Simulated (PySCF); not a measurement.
Vertical excitations of a molecule C₂H₅FO₂Si from TDA-LC-ωPBE/def2-SVPD (PySCF), as energy in eV (oscillator strength): 5.17 (0.006), 7.76 (0.034), 8.22 (0.018), 8.24 (0.081), 8.63 (0.056), 8.84 (0.135), 9.03 (0.099), 9.16 (0.005), 9.35 (0.112), 9.38 (0.018). Lowest triplet (TDA): 4.39 eV. The structure is a stationary point at B3LYP-D3(BJ)/def2-SVP. Other conformers were not sampled.

Problem. Identify the compound among the candidates.
A. O=CO[SiH2]CF
B. FC1([SiH3])OCO1
C. O=CCO[SiH2]F
D. C[Si@H](F)C(=O)O

Solution. D, C[Si@H](F)C(=O)O
